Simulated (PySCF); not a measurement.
Gas-phase reaction: 3 CH₂NH + 3 C₄H₁₀ (isobutane) = 3 NH₃ + 5 C₃H₆ (cyclic)

Method: PySCF energies plus ideal-gas RRHO corrections (1 bar). † marks an energy on the PBE0/def2-TZVP geometry and frequencies. All species are closed-shell singlets. B3LYP is the form with VWN-RPA correlation. CH₂NH: computed as isolated molecules; such fragments, hydroxides, amides, oligomers or adducts are transient or little studied in the gas.

M06-2X/def2-TZVP† gives ΔH°(298 K) = 213 kJ.

Problem. What do B3LYP/def2-TZVP†, LDA/def2-TZVP†, r2SCAN/def2-TZVP† give?

Solution. B3LYP/def2-TZVP†: 269 kJ; LDA/def2-TZVP†: 222 kJ; r2SCAN/def2-TZVP†: 246 kJ. For scale, ΔH°(298 K) is 213 kJ at this level, 261 kJ at ωB97M-V/def2-TZVP†, and runs from 212 to 350 kJ over the 18 levels computed.
